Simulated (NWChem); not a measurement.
A series in which one site is exchanged, each optimised at PBE0/def2-SVP with NWChem, gas phase unless a solvent is named. All stand in one matching conformer (torsions within 35°), which need not be the lowest. For some, no frequency run checked for a minimum. def2 effective core potentials on In; no spin-orbit coupling.

A: C=[CH][Al]([F])[F] (C₂H₃AlF₂; site = Al)
B: [F][In]([F])[CH]=C (C₂H₃F₂In; site = In)
C: C(=C)B(F)F (C₂H₃BF₂; site = B)
D: C=[CH][Ga]([F])[F] (C2H3F2Ga; site = Ga)

```json
[
 {"quantity": "dipole (D), PBE0/def2-SVP", "A": "(withheld)", "B": "4.47", "C": "1.96", "D": "3.56"},
 {"quantity": "orbital gap (eV), PBE0/def2-SVP", "A": "(withheld)", "B": "7.17", "C": "7.15", "D": "7.22"},
 {"quantity": "static polarisability, PBE/def2-SVPD (bohr³)", "A": "(withheld)", "B": "60.0", "C": "40.4", "D": "51.7"}
]
```

Some entries are withheld; supply them.


- dipole (D), PBE0/def2-SVP, A: 2.43
- orbital gap (eV), PBE0/def2-SVP, A: 7.24
- static polarisability, PBE/def2-SVPD (bohr³), A: 48.6
